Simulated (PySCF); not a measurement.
Gas-phase reaction: Al₂F₆ + 4 H₂ ⇌ 2 AlH + 6 HF

Method: PySCF energies plus ideal-gas RRHO corrections (1 bar). Table values come from the NASA 1993 polynomials. After a fit of one offset per element over all species, the range-separated, M06-2X, PBE0/def2-QZVP and CCSD(T)/def2-TZVPP enthalpies, where run, lie to one side of the table for Al₂F₆ (+36 kJ/mol), AlH (-36 kJ/mol): a fault of the table's entry, another state or a shared error of the levels is possible; this was not checked at source. S°(298 K) at PBE0/def2-TZVP differs from the NASA 1993 table for Al₂F₆ (+7 J/mol/K); whether the harmonic model or the table's entry is off was not settled. † marks an energy on the PBE0/def2-TZVP geometry and frequencies; other levels use their own. All species are closed-shell singlets. The harmonic model lacks anharmonicity and excited electronic states, which grow with temperature; levels with a mode under 35 cm⁻¹ are left out. Soft modes under 120 cm⁻¹ make the harmonic entropy rough for Al₂F₆. The table's entry may be an old estimate for Al₂F₆, AlH (not checked at source).

```tsv
level	ΔH°(298 K), kJ	minus table	ΔG°(1000 K), kJ
table	1517.1	-	1025.8
BLYP/def2-TZVP†	1448.3	-68.8	964.7
PBE/def2-SVP	1544.9	27.8	1064.8
PBE/def2-TZVP†	1432.4	-84.7	948.8
PBE0/def2-QZVP†	1425.2	-91.9	941.6
PBE0/def2-TZVP	1447.5	-69.6	963.9
r2SCAN/def2-TZVP†	1583.9	66.8	1100.3
```
